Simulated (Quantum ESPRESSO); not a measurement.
Worked example: relaxation of the atoms of TiAl (P4mm, 2 atoms in the cell) in Quantum ESPRESSO.

Method: PBE, SSSP 1.1.2 efficiency (PBE) pseudopotentials (plane waves; Quantum ESPRESSO).

Input as run:

```fortran
&control
    calculation = 'relax',
    prefix = 'tial',
    outdir = './work',
    pseudo_dir = './',
    forc_conv_thr = 1.9e-03,
/
&system
    ibrav = 6,
    celldm(1) = 5.3746645574,
    celldm(3) = 1.438162544170,
    nat = 2,
    ntyp = 2,
    ecutwfc = 50,
    ecutrho = 400,
    occupations = 'smearing',
    smearing = 'gaussian',
    degauss = 0.0073499,
/
&electrons
    conv_thr = 1.0d-9,
    mixing_beta = 0.3,
/
&ions
/
ATOMIC_SPECIES
Ti    47.8670  ti_pbe_v1.4.uspp.F.UPF
Al    26.9815  Al.pbe-n-kjpaw_psl.1.0.0.UPF
ATOMIC_POSITIONS crystal
Ti    0.0000000000    0.0000000000    0.0366720000
Al    0.5000000000    0.5000000000    0.5000000000
K_POINTS automatic
7 7 5  0 0 0
```

The program printed (abridged):

```
     Self-consistent Calculation

     iteration #  1     ecut=    50.00 Ry     beta= 0.30

     negative rho (up, down):  1.329E-03 0.000E+00

     total energy              =    -158.72694871 Ry
     estimated scf accuracy    <       0.52442545 Ry

     iteration #  2     ecut=    50.00 Ry     beta= 0.30

     negative rho (up, down):  1.031E-03 0.000E+00

     total energy              =    -158.80438108 Ry
     estimated scf accuracy    <       0.05443148 Ry

     iteration #  3     ecut=    50.00 Ry     beta= 0.30

     negative rho (up, down):  8.148E-04 0.000E+00

     total energy              =    -158.80590639 Ry
     estimated scf accuracy    <       0.01061262 Ry

   [... 7 blocks of this kind left out ...]

     iteration # 11     ecut=    50.00 Ry     beta= 0.30

     negative rho (up, down):  6.482E-04 0.000E+00

     total energy              =    -158.80824767 Ry
     estimated scf accuracy    <       0.00000002 Ry

     iteration # 12     ecut=    50.00 Ry     beta= 0.30

     negative rho (up, down):  6.482E-04 0.000E+00
     End of self-consistent calculation

     the Fermi energy is    10.6958 ev

!    total energy              =    -158.80824768 Ry
     estimated scf accuracy    <          1.0E-09 Ry
     smearing contrib. (-TS)   =      -0.00115874 Ry
     internal energy E=F+TS    =    -158.80708894 Ry

     convergence has been achieved in  12 iterations

     negative rho (up, down):  6.482E-04 0.000E+00

     Forces acting on atoms (cartesian axes, Ry/au):

     atom    1 type  1   force =     0.00000000    0.00000000   -0.03203178
     atom    2 type  2   force =     0.00000000    0.00000000    0.03203178

     Total force =     0.045300     Total SCF correction =     0.000003

     BFGS Geometry Optimization
     Energy error            =      2.1E-03 Ry
     Gradient error          =      3.2E-02 Ry/Bohr

   [... lines left out ...]
     the Fermi energy is    10.6904 ev
!    total energy              =    -158.81280839 Ry
     Total force =     0.000002     Total SCF correction =     0.000001
     bfgs converged in   6 scf cycles and   5 bfgs steps
   [... lines left out ...]
     (criteria: energy <  1.0E-04 Ry, force <  1.9E-03 Ry/Bohr)

     End of BFGS Geometry Optimization

     Final energy             =    -158.8128083877 Ry

     File ./work/tial.bfgs deleted, as requested
Begin final coordinates

ATOMIC_POSITIONS (crystal)
Ti               0.0000000000        0.0000000000        0.0183363936
Al               0.5000000000        0.5000000000        0.5183356064
End final coordinates

   JOB DONE.
```

The run converged.  The full log also holds: “SCF correction compared to forces is large: reduce conv_thr to get better values”.

Summary of the result:
```
Item                                          Value
------------------------------------  -------------
Free energy E − TS                    -2160.7583 eV
Fermi level (on the code's own zero)       10.69 eV
Relaxation steps                                  5
```

The starting cell has typed, rounded lattice constants, without a prior relaxation at this level. Its lattice was rescaled by up to half a per cent. For this run, on top of that: one atom moved by 0.15 angstrom. Spin polarisation is off. The relaxation keeps the symmetry of its start, so its end need not be a minimum.

Cost on one core of a shared machine: roughly 50 s.
